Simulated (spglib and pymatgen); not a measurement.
Space group Im-3m (No. 229); a = 7.362 Å, b = 7.362 Å, c = 7.362 Å, α = 90.00°, β = 90.00°, γ = 90.00°

```tsv
atom	site	symmetry	x	y	z
Li	2a	m-3m	0.0000	0.0000	0.0000
Eu	8c	.-3m	0.2500	0.2500	0.2500
B	6b	4/mm.m	0.0000	0.0000	0.5000
N	12e	4m.m	0.0000	0.0000	0.3166
```

Q: List all atoms of the conventional cell.

A: 28 atoms, in fractional coordinates:

```json
[
 {"atom": "Li", "x": "0.0000", "y": "0.0000", "z": "0.0000"},
 {"atom": "Li", "x": "0.5000", "y": "0.5000", "z": "0.5000"},
 {"atom": "Eu", "x": "0.2500", "y": "0.2500", "z": "0.2500"},
 {"atom": "Eu", "x": "0.2500", "y": "0.2500", "z": "0.7500"},
 {"atom": "Eu", "x": "0.2500", "y": "0.7500", "z": "0.2500"},
 {"atom": "Eu", "x": "0.2500", "y": "0.7500", "z": "0.7500"},
 {"atom": "Eu", "x": "0.7500", "y": "0.2500", "z": "0.2500"},
 {"atom": "Eu", "x": "0.7500", "y": "0.2500", "z": "0.7500"},
 {"atom": "Eu", "x": "0.7500", "y": "0.7500", "z": "0.2500"},
 {"atom": "Eu", "x": "0.7500", "y": "0.7500", "z": "0.7500"},
 {"atom": "B", "x": "0.0000", "y": "0.0000", "z": "0.5000"},
 {"atom": "B", "x": "0.0000", "y": "0.5000", "z": "0.0000"},
 {"atom": "B", "x": "0.0000", "y": "0.5000", "z": "0.5000"},
 {"atom": "B", "x": "0.5000", "y": "0.0000", "z": "0.0000"},
 {"atom": "B", "x": "0.5000", "y": "0.0000", "z": "0.5000"},
 {"atom": "B", "x": "0.5000", "y": "0.5000", "z": "0.0000"},
 {"atom": "N", "x": "0.0000", "y": "0.0000", "z": "0.3166"},
 {"atom": "N", "x": "0.0000", "y": "0.0000", "z": "0.6834"},
 {"atom": "N", "x": "0.0000", "y": "0.3166", "z": "0.0000"},
 {"atom": "N", "x": "0.0000", "y": "0.6834", "z": "0.0000"},
 {"atom": "N", "x": "0.1834", "y": "0.5000", "z": "0.5000"},
 {"atom": "N", "x": "0.3166", "y": "0.0000", "z": "0.0000"},
 {"atom": "N", "x": "0.5000", "y": "0.1834", "z": "0.5000"},
 {"atom": "N", "x": "0.5000", "y": "0.5000", "z": "0.1834"},
 {"atom": "N", "x": "0.5000", "y": "0.5000", "z": "0.8166"},
 {"atom": "N", "x": "0.5000", "y": "0.8166", "z": "0.5000"},
 {"atom": "N", "x": "0.6834", "y": "0.0000", "z": "0.0000"},
 {"atom": "N", "x": "0.8166", "y": "0.5000", "z": "0.5000"}
]
```

The structure is the DFT-relaxed one (GGA, GGA+U or r2SCAN) of Materials Project entry mp-1097959. Analysis: spglib and pymatgen, 0.01 Å.
